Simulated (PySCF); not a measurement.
Gas-phase reaction: InF + C₄H₁₀ (isobutane) ⇌ InH₃ + C₂HF + 2 CH₃

Computed with PySCF and rigid-rotor harmonic-oscillator thermochemistry at 1 bar. † marks an energy on the PBE0/def2-TZVP geometry and frequencies; other levels use their own. MP2 freezes the core. Open shells (unrestricted): CH₃ (multiplicity 2); the rest are closed-shell singlets. B3LYP is the form with VWN-RPA correlation. In: scalar-relativistic def2 core potential, no spin-orbit coupling. InH₃: computed as isolated molecules; such fragments, hydroxides, amides, oligomers or adducts are transient or little studied in the gas. MP2 isn't extrapolated to the basis-set limit; its ΔH°(298 K) is 943.5 kJ in def2-SVP and 969.0 kJ in def2-TZVPP. The harmonic model lacks anharmonicity and excited electronic states, which grow with temperature; levels with a mode under 35 cm⁻¹ are left out. Internal rotation in C₄H₁₀ (isobutane) is treated as a harmonic vibration of one conformer, which makes the entropy rough.

ΔH° and ΔS° at 298 K: B3LYP/def2-TZVP† 908 kJ, 318 J/K; MP2/def2-SVP† 943 kJ, 318 J/K; MP2/def2-TZVPP† 969 kJ, 318 J/K; PBE/def2-SVP 949 kJ, 322 J/K; ωB97M-V/def2-TZVP† 936 kJ, 318 J/K.

**Question.** With the heat capacities included, give log10 K (1 bar) at 500, 800, 1600, 1800, 2500 K from B3LYP/def2-TZVP†, MP2/def2-SVP†, MP2/def2-TZVPP†, PBE/def2-SVP, ωB97M-V/def2-TZVP†.

**Answer.** 
```
T (K)  B3LYP/def2-TZVP†  MP2/def2-SVP†  MP2/def2-TZVPP†  PBE/def2-SVP  ωB97M-V/def2-TZVP†
-----  ----------------  -------------  ---------------  ------------  ------------------
500               -78.0          -81.7            -84.4         -82.1               -80.9
800               -42.0          -44.3            -46.0         -44.5               -43.8
1600              -12.1          -13.2            -14.1         -13.2               -13.0
1800               -8.8           -9.8            -10.5          -9.8                -9.6
2500               -1.5           -2.2             -2.7          -2.2                -2.0
```
